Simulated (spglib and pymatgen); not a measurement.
# LuAlPt: a form to analyse

```cif
data_Al4Lu4Pt4
_chemical_formula_sum 'Lu4 Al4 Pt4'
_space_group_name_H-M_alt 'Pnma'
_space_group_IT_number 62
_space_group_name_Hall '-P 2ac 2n'
_cell_length_a 6.73263
_cell_length_b 4.33757
_cell_length_c 7.66907
_cell_angle_alpha 90.000
_cell_angle_beta 90.000
_cell_angle_gamma 90.000
loop_
_atom_site_label
_atom_site_type_symbol
_atom_site_symmetry_multiplicity
_atom_site_Wyckoff_symbol
_atom_site_fract_x
_atom_site_fract_y
_atom_site_fract_z
_atom_site_occupancy
Lu1 Lu 4 c 0.02860 0.25000 0.31933 1
Al1 Al 4 c 0.14360 0.25000 0.93754 1
Pt1 Pt 4 c 0.23255 0.75000 0.11878 1
```

Q: Compute the powder pattern for Ag Kα radiation (λ = 0.560885 Å).

A: Simulated powder pattern, Ag Kα, λ = 0.560885 Å (kinematic, ideal powder, no thermal factors, no anomalous dispersion; the 30 strongest lines at most, above 1 %, up to 2θ = 30°):

```tsv
2θ (°)	d (Å)	I/Imax (%)	hkl
9.66	3.332	30	(102)
9.77	3.293	45	(111)
12.18	2.642	39	(112)
12.73	2.530	10	(202)
12.82	2.513	100	(211)
13.48	2.390	14	(103)
14.63	2.202	23	(013)
14.86	2.169	34	(020)
14.96	2.154	7.5	(301)
15.40	2.093	20	(113)
16.65	1.937	22	(302)
16.72	1.929	7.3	(311)
16.82	1.917	7.7	(004)
17.51	1.843	7.0	(213)
17.75	1.818	13	(122)
19.02	1.697	10	(114)
19.14	1.687	6.8	(303)
19.18	1.683	8.9	(400)
19.61	1.647	6.5	(222)
20.11	1.606	9.9	(123)
22.39	1.445	19	(322)
22.52	1.436	6.8	(024)
23.42	1.382	8.2	(314)
24.32	1.331	6.8	(323)
24.35	1.330	9.0	(420)
24.37	1.329	8.5	(215)+(230)
24.74	1.309	16	(231)
25.55	1.268	7.8	(511)
26.68	1.216	8.9	(315)
28.26	1.149	7.1	(513)
```

Coordinates from mp-1102691 of the Materials Project (computed, not measured). By spglib and pymatgen, symprec 0.01 Å.
